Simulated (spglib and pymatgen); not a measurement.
```yaml
crystal:
  lattice:
    - [10.16537, 0.00000, 0.00000]
    - [-5.08269, 8.80347, 0.00000]
    - [0.00000, 0.00000, 5.97840]
  atoms:
    - { symbol: La, position: [0.37035, 0.23003, 0.71923] }
    - { symbol: La, position: [0.14032, 0.37035, 0.21923] }
    - { symbol: La, position: [0.76997, 0.14032, 0.71923] }
    - { symbol: La, position: [0.62965, 0.76997, 0.21923] }
    - { symbol: La, position: [0.85968, 0.62965, 0.71923] }
    - { symbol: La, position: [0.23003, 0.85968, 0.21923] }
    - { symbol: Ga, position: [0.33333, 0.66667, 0.63894] }
    - { symbol: Ga, position: [0.66667, 0.33333, 0.13894] }
    - { symbol: Co, position: [0.00000, 0.00000, 0.50180] }
    - { symbol: Co, position: [0.00000, 0.00000, 0.00180] }
    - { symbol: S, position: [0.08505, 0.22173, 0.75936] }
    - { symbol: S, position: [0.86332, 0.08505, 0.25936] }
    - { symbol: S, position: [0.77827, 0.86332, 0.75936] }
    - { symbol: S, position: [0.91495, 0.77827, 0.25936] }
    - { symbol: S, position: [0.13668, 0.91495, 0.75936] }
    - { symbol: S, position: [0.22173, 0.13668, 0.25936] }
    - { symbol: S, position: [0.51658, 0.09536, 0.99209] }
    - { symbol: S, position: [0.42122, 0.51658, 0.49209] }
    - { symbol: S, position: [0.90464, 0.42122, 0.99209] }
    - { symbol: S, position: [0.48342, 0.90464, 0.49209] }
    - { symbol: S, position: [0.57878, 0.48342, 0.99209] }
    - { symbol: S, position: [0.09536, 0.57878, 0.49209] }
    - { symbol: S, position: [0.33333, 0.66667, 0.01375] }
    - { symbol: S, position: [0.66667, 0.33333, 0.51375] }
```

Question: Compute the reciprocal basis b1, b2, b3 (a_i·b_j = 2π δ_ij).

Answer: rows in 1/Å:
```
0.6181  0.3569  0.0000
0.0000  0.7137  0.0000
0.0000  0.0000  1.0510
```

Zone volume 0.4636 Å⁻³.

Question: Reduce the Γ-centred 4×4×6 Monkhorst–Pack mesh by symmetry and time reversal: how many points are left?

Answer: 16 of 96.

The structure is the DFT-relaxed one (GGA, GGA+U or r2SCAN) of Materials Project entry mp-1191572. By spglib and pymatgen, symprec 0.01 Å.
